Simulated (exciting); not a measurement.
# MgZn2O3: the Mg K edge from the Bethe–Salpeter equation

Aim: the Mg K absorption edge of MgZn2O3 with the electron–hole interaction treated explicitly, and what each term of the kernel does.

Method: X-ray absorption, core-level Bethe-Salpeter equation, exchange and statically screened direct term, Tamm-Dancoff, all-electron LAPW+lo LDA, in exciting sodium.

Report form: the programs' logs are mostly left out.

### Step 1. Set-up

Symmetry: P-3m1, No. 164, trigonal system. The conventional cell has a = 3.053 Å, b = 3.053 Å, c = 7.452 Å, α = 90.00°, β = 90.00°, γ = 120.00°. Nearest to Zn lie 6 O at 2.16 to 2.17 Å. Mg has 6 O at 2.13 Å nearest. Nearest to O lie 6 Zn at 2.16 Å. Nearest to O lie 3 Mg at 2.13 Å and 3 Zn at 2.17 Å. Farther neighbours and most contacts between anions are not listed.

Structure file:

```cif
data_structure
_symmetry_space_group_name_H-M 'P-3m1'
_symmetry_Int_Tables_number 164
_cell_length_a 3.0526
_cell_length_b 3.0526
_cell_length_c 7.4520
_cell_angle_alpha 90.000
_cell_angle_beta 90.000
_cell_angle_gamma 120.000
_cell_volume 60.14
loop_
_atom_site_label
_atom_site_type_symbol
_atom_site_symmetry_multiplicity
_atom_site_Wyckoff_symbol
_atom_site_fract_x
_atom_site_fract_y
_atom_site_fract_z
_atom_site_occupancy
Zn1 Zn 2 d 0.66667 0.33333 0.33158 1
Mg1 Mg 1 a 0.00000 0.00000 0.00000 1
O1 O 1 b 0.00000 0.00000 0.50000 1
O2 O 2 d 0.66667 0.33333 0.83930 1
```

Differences between curves are given as r.m.s. difference over r.m.s. height.

### Step 2. Ground state

The species files are the program's own, with muffin-tin radii set in the input.

File input.xml:

```
<input>
  <title>MgZn2O3</title>
  <structure speciespath="." autormt="false" epslat="1.0e-5">
    <crystal>
      <basevect>5.7685760890 0.0000000000 0.0000000000</basevect>
      <basevect>-2.8842880445 4.9957334366 0.0000000000</basevect>
      <basevect>0.0000000000 0.0000000000 14.0823203364</basevect>
    </crystal>
    <species speciesfile="Zn.xml" rmt="2.300">
      <atom coord="0.6666666667 0.3333333333 0.3315840000"/>
      <atom coord="0.3333333333 0.6666666667 0.6684160000"/>
    </species>
    <species speciesfile="Mg.xml" rmt="2.240">
      <atom coord="0.0000000000 0.0000000000 0.0000000000"/>
    </species>
    <species speciesfile="O.xml" rmt="1.666">
      <atom coord="0.0000000000 0.0000000000 0.5000000000"/>
      <atom coord="0.6666666667 0.3333333333 0.8393000000"/>
      <atom coord="0.3333333333 0.6666666667 0.1607000000"/>
    </species>
  </structure>
  <groundstate do="fromscratch" xctype="LDA_PW" ngridk="6 6 2" rgkmax="7" gmaxvr="14" nempty="8" swidth="0.001" maxscl="100" epsengy="1e-5"/>
</input>
```

Run with:

```console
$ OMP_NUM_THREADS=1 mpirun -n 4 exciting
```

Wall time 42 s (4 MPI ranks of Intel Xeon 6975P-C (Granite Rapids), shared host).

The warnings file holds hints only, no warning.

The mesh shows a gap of 1.69 eV. Core levels (Dirac, from the valence top):

```tsv
atom	level	energy (eV)
Zn	2s1/2	-1149.7
Zn	2p1/2	-1013.0
Zn	2p3/2	-989.2
Zn	3s1/2	-122.6
Mg	1s1/2	-1246.2
O	1s1/2	-500.7
```

### Step 3. A richer basis for the empty states

Each species file gets more local orbitals, built from u and its energy derivative at 0.15 Ha and u at 0.9 Ha.

input.xml is that of step 2.

File SPECIES.xml, added lines:

```
<lo l="L">  <!-- L = 0, 1, 2 -->
  <wf matchingOrder="0" trialEnergy="0.1500" searchE="false"/>
  <wf matchingOrder="1" trialEnergy="0.1500" searchE="false"/>
  <wf matchingOrder="0" trialEnergy="0.9000" searchE="false"/>
</lo>
```

Run with:

```console
$ OMP_NUM_THREADS=1 mpirun -n 4 exciting
```

Run time: 39 s. Hardware: 4 MPI ranks.

Against the first ground state the total energy moves by -14 meV an atom and the gap by -0.01 eV.

### Step 4. Screening, kernels and BSE for Mg atom 3

The absorber has 6 O at 2.13 Å (octahedral, site symmetry -3m).

Edit input.xml of step 3 so:

```diff
@@ -21,3 +21,20 @@
   </structure>
-  <groundstate do="fromscratch" xctype="LDA_PW" ngridk="6 6 2" rgkmax="7" gmaxvr="14" nempty="8" swidth="0.001" maxscl="100" epsengy="1e-5"/>
+  <groundstate do="skip" xctype="LDA_PW" ngridk="6 6 2" rgkmax="7" gmaxvr="14" nempty="8" swidth="0.001" maxscl="100" epsengy="1e-5"/>
+  <xs xstype="BSE" ngridk="5 5 2" ngridq="5 5 2" vkloff="0.097 0.273 0.493" rgkmax="7" nempty="27" gqmax="3" lmaxapwwf="5" lmaxemat="2" broad="0.01654" tevout="true">
+    <energywindow intv="45.419 47.036" points="440"/>
+    <screening screentype="full" nempty="47"/>
+    <BSE xas="true" xasspecies="2" xasatom="1" xasedge="K" bsetype="singlet" nstlxas="1 23"/>
+    <qpointset>
+      <qpoint>0 0 0</qpoint>
+    </qpointset>
+    <plan>
+      <doonly task="xsgeneigvec"/>
+      <doonly task="writepmatxs"/>
+      <doonly task="scrgeneigvec"/>
+      <doonly task="scrwritepmat"/>
+      <doonly task="screen"/>
+      <doonly task="scrcoulint"/>
+      <doonly task="exccoulint"/>
+    </plan>
+  </xs>
 </input>
```

File input.xml for the last start (plan only):

```
  <plan>
    <doonly task="bse"/>
  </plan>
```

Run with:

```console
$ OMP_NUM_THREADS=1 mpirun -n 4 exciting
$ OMP_NUM_THREADS=4 exciting
```

Elapsed: 9.4 min, on 4 MPI ranks.

Wall time by task: xsgeneigvec 6.5 s, writepmatxs 6.7 s, scrgeneigvec 5.9 s, scrwritepmat 4.2 s, screen 1.9 min, scrcoulint 2.7 min, exccoulint 4.2 min, bse 9.4 s.

The Mg K spectrum of Mg atom 3 (energy from the Kohn–Sham onset, core level to the lowest empty state found on the meshes used, 1247.91 eV; the ground-state mesh sets it, and the shifted mesh has its lowest transition 0.87 eV above it; Im ε scaled to the maximum of the singlet run; cut below the end of the band set):

```tsv
E (eV)	isotropic	ε ⊥ c	ε ∥ c
-1.0	0.02	0.02	0.02
-0.5	0.03	0.03	0.03
0.0	0.04	0.03	0.04
0.5	0.05	0.05	0.05
1.0	0.07	0.08	0.07
1.5	0.11	0.11	0.10
2.0	0.17	0.17	0.16
2.5	0.28	0.27	0.30
3.0	0.40	0.39	0.42
3.5	0.50	0.50	0.51
4.0	0.44	0.44	0.44
4.5	0.41	0.40	0.43
5.0	0.45	0.45	0.47
5.5	0.54	0.54	0.53
6.0	0.68	0.67	0.69
6.5	0.86	0.82	0.95
7.0	0.78	0.73	0.87
7.5	0.78	0.82	0.69
8.0	0.84	0.90	0.73
8.5	0.76	0.76	0.77
9.0	0.79	0.75	0.87
9.5	0.84	0.81	0.90
10.0	0.95	0.94	0.96
10.5	1.00	1.03	0.93
11.0	0.79	0.73	0.93
11.5	0.57	0.52	0.67
12.0	0.53	0.55	0.49
12.5	0.48	0.55	0.33
13.0	0.41	0.50	0.23
13.5	0.38	0.49	0.17
14.0	0.27	0.34	0.14
14.5	0.20	0.22	0.15
15.0	0.21	0.21	0.20
15.5	0.26	0.27	0.23
16.0	0.25	0.28	0.19
16.5	0.20	0.22	0.16
17.0	0.20	0.22	0.16
17.5	0.21	0.21	0.20
18.0	0.20	0.21	0.19
18.5	0.21	0.22	0.18
```

Maxima (height): 3.6 eV (0.51), 6.6 eV (0.88), 7.9 eV (0.85), 10.4 eV (1.00) and 15.7 eV (0.27).

The Hamiltonian has 2300 rows. The lowest groups of eigenvalues and the brightest ones, on the scale above (the program counts from the shifted mesh's onset, 0.87 eV higher). Core spinors bring spin-forbidden partners, so dark means forbidden by spin or by symmetry, and the shifted mesh splits states that symmetry would keep together:

```tsv
energy (eV)	states within 10 meV	relative strength
0.244	2	0.0054
0.367	2	0.024
0.910	2	0.039
1.062	2	0.024
1.241	2	0.042
1.333	2	0.016
1.591	2	0.066
6.443	4	1.00
6.593	4	0.82
10.052	2	0.67
10.288	4	0.71
10.479	2	0.58
10.520	2	0.63
10.907	2	0.71
```

### Step 5. Independent particles

Edit input.xml of step 4 so:

```diff
@@ -25,3 +25,3 @@
     <screening screentype="full" nempty="47"/>
-    <BSE xas="true" xasspecies="2" xasatom="1" xasedge="K" bsetype="singlet" nstlxas="1 23"/>
+    <BSE xas="true" xasspecies="2" xasatom="1" xasedge="K" bsetype="IP" nstlxas="1 23"/>
     <qpointset>
@@ -30,9 +30,3 @@
     <plan>
-      <doonly task="xsgeneigvec"/>
-      <doonly task="writepmatxs"/>
-      <doonly task="scrgeneigvec"/>
-      <doonly task="scrwritepmat"/>
-      <doonly task="screen"/>
-      <doonly task="scrcoulint"/>
-      <doonly task="exccoulint"/>
+      <doonly task="bse"/>
     </plan>
```

Run with:

```console
$ OMP_NUM_THREADS=4 exciting
```

Elapsed: 1.5 s, on 4 threads.

Maxima (height): 9.6 eV (0.38), 13.5 eV (1.07), 14.7 eV (1.00) and 16.7 eV (0.63). The spectrum differs from the singlet run by 84 % r.m.s. Moving the earlier curve by +5.6 eV leaves 25 %. The highest maximum lies at 13.5 eV (1.07), against 10.4 eV (1.00).

### Step 6. Exchange alone

Edit input.xml of step 5 so:

```diff
@@ -25,3 +25,3 @@
     <screening screentype="full" nempty="47"/>
-    <BSE xas="true" xasspecies="2" xasatom="1" xasedge="K" bsetype="IP" nstlxas="1 23"/>
+    <BSE xas="true" xasspecies="2" xasatom="1" xasedge="K" bsetype="RPA" nstlxas="1 23"/>
     <qpointset>
```

Run with:

```console
$ OMP_NUM_THREADS=4 exciting
```

Wall time 9 s (4 threads).

Maxima (height): 9.6 eV (0.38), 13.5 eV (1.07), 14.7 eV (1.00) and 16.7 eV (0.63). The spectrum is that of the independent-particle run within 1 %.

### Step 7. Broadening

Changed against the first singlet run: half width (eV) from 0.45 to 1.35.

Edit input.xml of step 6 so:

```diff
@@ -22,6 +22,6 @@
   <groundstate do="skip" xctype="LDA_PW" ngridk="6 6 2" rgkmax="7" gmaxvr="14" nempty="8" swidth="0.001" maxscl="100" epsengy="1e-5"/>
-  <xs xstype="BSE" ngridk="5 5 2" ngridq="5 5 2" vkloff="0.097 0.273 0.493" rgkmax="7" nempty="27" gqmax="3" lmaxapwwf="5" lmaxemat="2" broad="0.01654" tevout="true">
+  <xs xstype="BSE" ngridk="5 5 2" ngridq="5 5 2" vkloff="0.097 0.273 0.493" rgkmax="7" nempty="27" gqmax="3" lmaxapwwf="5" lmaxemat="2" broad="0.04961" tevout="true">
     <energywindow intv="45.419 47.036" points="440"/>
     <screening screentype="full" nempty="47"/>
-    <BSE xas="true" xasspecies="2" xasatom="1" xasedge="K" bsetype="RPA" nstlxas="1 23"/>
+    <BSE xas="true" xasspecies="2" xasatom="1" xasedge="K" bsetype="singlet" nstlxas="1 23"/>
     <qpointset>
```

Run with:

```console
$ OMP_NUM_THREADS=4 exciting
```

Wall time 9 s (4 threads).

The spectrum differs from the singlet run by 18 % r.m.s. The highest maximum lies at 9.9 eV (0.73), against 10.4 eV (1.00). Only the width of each line changes; the area stays. A table step wider than the lines misses their tops.

```tsv
E (eV)	first run	this run
-6.0	0.01	0.02
-5.0	0.01	0.02
-4.0	0.01	0.03
-3.0	0.01	0.04
-2.0	0.02	0.05
-1.0	0.02	0.06
0.0	0.04	0.09
1.0	0.07	0.14
2.0	0.17	0.22
3.0	0.40	0.34
4.0	0.44	0.41
5.0	0.45	0.48
6.0	0.68	0.59
7.0	0.78	0.67
8.0	0.84	0.70
9.0	0.79	0.72
10.0	0.95	0.73
11.0	0.79	0.65
12.0	0.53	0.52
13.0	0.41	0.42
14.0	0.27	0.32
15.0	0.21	0.27
16.0	0.25	0.24
17.0	0.20	0.22
18.0	0.20	0.21
```

### Step 8. The levels of theory side by side

```tsv
level	curve passes 0.15 (eV)	highest maximum (eV)	its height
IP	6.9	13.5	1.07
RPA	6.9	13.5	1.07
singlet	1.9	10.4	1.00
```

```tsv
E (eV)	IP	RPA	singlet
-1.0	0.01	0.01	0.02
0.0	0.01	0.01	0.04
1.0	0.02	0.02	0.07
2.0	0.03	0.03	0.17
3.0	0.05	0.05	0.40
4.0	0.11	0.11	0.44
5.0	0.13	0.13	0.45
6.0	0.12	0.12	0.68
7.0	0.16	0.16	0.78
8.0	0.22	0.22	0.84
9.0	0.32	0.32	0.79
10.0	0.38	0.37	0.95
11.0	0.41	0.40	0.79
12.0	0.73	0.72	0.53
13.0	0.93	0.92	0.41
14.0	0.92	0.92	0.27
15.0	0.91	0.92	0.21
16.0	0.57	0.58	0.25
17.0	0.58	0.58	0.20
18.0	0.48	0.48	0.20
```

### Step 9. Results

| Property | Result |
| --- | --- |
| absorber and edge | Mg K, atom 3 |
| surroundings | 6 O at 2.13 Å (octahedral, site symmetry -3m) |
| first bright state | 1.59 eV from the Kohn–Sham onset, on this mesh |
| highest maximum | 10.4 eV |
| cost of the BSE run | 9.4 min on 4 MPI ranks of Intel Xeon 6975P-C (Granite Rapids), shared host; the last task ran on as many threads |

What this shows: Is a core exciton bound? No bright one: the first bright state (over 5 % of the brightest) lies at 1.59 eV from the Kohn–Sham onset and at 0.72 eV from the lowest bare transition of its own mesh; weaker or dark states reach down to 0.24 eV. Changing the half width (eV) from 0.45 to 1.35 alters the spectrum by 18 % r.m.s. Exchange alone changes the independent-particle spectrum by 0.5 % r.m.s. A mesh of 50 points doesn't converge binding energies, and fine structure above the first lines is partly noise of the mesh. Exchange and the short-range direct term aren't converged in the kernel cutoff. The zero comes from the unshifted 6×6×2 ground-state mesh; it is exact only where the band minimum lies on that mesh. The Kohn–Sham onset, 1248 eV, is no photon energy (tabulated edge of the element: 1303 eV): the scale needs a rigid shift. No quasiparticle correction widens the gap or stretches the bands. Vibrations and energy-dependent lifetimes are left out. The structure is a Materials Project entry, computed there, and may be a hypothetical form.

[Logs are printed without paths, hosts, clocks, repeated set-up lines and the standing remarks that a program may print on its own settings, such as how far it seeks lower states.]

[Hosts, paths, dates, database ids (printed as entryN), source tags and the programs' standing remarks are cut or masked in the printed files.]
